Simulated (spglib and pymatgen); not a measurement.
Simulated powder pattern, Co Kα, λ = 1.79026 Å (kinematic, ideal powder, no thermal factors, no anomalous dispersion; the 14 strongest lines at most, above 1 %, up to 2θ = 90°):

| 2θ (°) | I/Imax (%) |
|---|---|
| 13.10 | 2.7 |
| 33.36 | 26 |
| 37.64 | 52 |
| 40.02 | 100 |
| 43.74 | 32 |
| 45.86 | 5.7 |
| 56.11 | 5.4 |
| 60.77 | 9.5 |
| 65.24 | 9.8 |
| 67.94 | 46 |
| 69.54 | 13 |
| 81.87 | 15 |
| 84.38 | 8.5 |
| 85.87 | 10 |

Q: Which structure gives this pattern?
A) Tm4InRh, F-43m (No. 216), a = b = c = 13.3979 Å, α = β = γ = 90.00°
B) Lu4InRh, F-43m (No. 216), a = b = c = 13.2811 Å, α = β = γ = 90.00°
C) Dy4InRh, F-43m (No. 216), a = b = c = 13.5928 Å, α = β = γ = 90.00°
D) Dy2Si5Rh3, C2/c (No. 15), a = 11.0584 Å, b = 11.7602 Å, c = 5.6530 Å, α = γ = 90.00°, β = 118.11°

A: C, Dy4InRh, F-43m (No. 216), a = b = c = 13.5928 Å, α = β = γ = 90.00°

Other candidates: Lu4InRh, DFT-relaxed, Materials Project mp-1210928; Tm4InRh, DFT-relaxed, Materials Project mp-582278; Dy2Si5Rh3, DFT-relaxed, Materials Project mp-1188825.

Coordinates from mp-571230 of the Materials Project (computed, not measured). Analysis: spglib and pymatgen, 0.01 Å.
